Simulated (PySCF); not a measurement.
Gas-phase reaction: 4 AlH2Cl = 2 AlHCl2 + 3 H2 + 2 Al

Method: PySCF energies (xtb for GFN2) plus ideal-gas RRHO corrections (1 bar). † marks an energy on the PBE0/def2-TZVP geometry and frequencies; other levels use their own. MP2 freezes the core. 6-31G* has spherical d functions here. Open shells (unrestricted): Al (multiplicity 2, electronic degeneracy 6); the rest are closed-shell singlets. GFN2 has no spin-polarisation term. Spin-orbit splitting is ignored; it lowers the true energy and changes the entropy of Al. B3LYP is the form with VWN-RPA correlation. AlH2Cl, AlHCl2: computed as isolated molecules; such fragments, hydroxides, amides, oligomers or adducts are transient or little studied in the gas. MP2 isn't extrapolated to the basis-set limit; its ΔH°(298 K) is 432.0 kJ in def2-SVP and 423.7 kJ in def2-TZVPP. The harmonic model lacks anharmonicity and excited electronic states, which grow with temperature; levels with a mode under 35 cm⁻¹ are left out.

| level | ΔE electronic, kJ | ΔH°(298 K), kJ | ΔS°(298 K), J/K | ΔG°(1600 K), kJ |
|---|---|---|---|---|
| B3LYP/def2-TZVP† | 412 | 411 | 285 | -71 |
| GFN2-xTB | 1147 | 1139 | 290 | 650 |
| HF/6-31G* | 382 | 378 | 285 | -107 |
| M06-2X/def2-TZVP† | 406 | 405 | 285 | -77 |
| MP2/def2-SVP† | 434 | 432 | 285 | -50 |
| MP2/def2-TZVPP† | 425 | 424 | 285 | -58 |
| PBE/def2-SVP | 431 | 430 | 286 | -53 |
| PBE0/def2-TZVP | 421 | 420 | 285 | -62 |
| r2SCAN/def2-TZVP† | 433 | 431 | 285 | -51 |
| LDA/def2-TZVP† | 476 | 474 | 285 | -8 |
| ωB97M-V/def2-TZVP† | 440 | 438 | 285 | -44 |
ΔH° is lowest at HF/6-31G* and highest at GFN2-xTB. No reference value is set beside these.
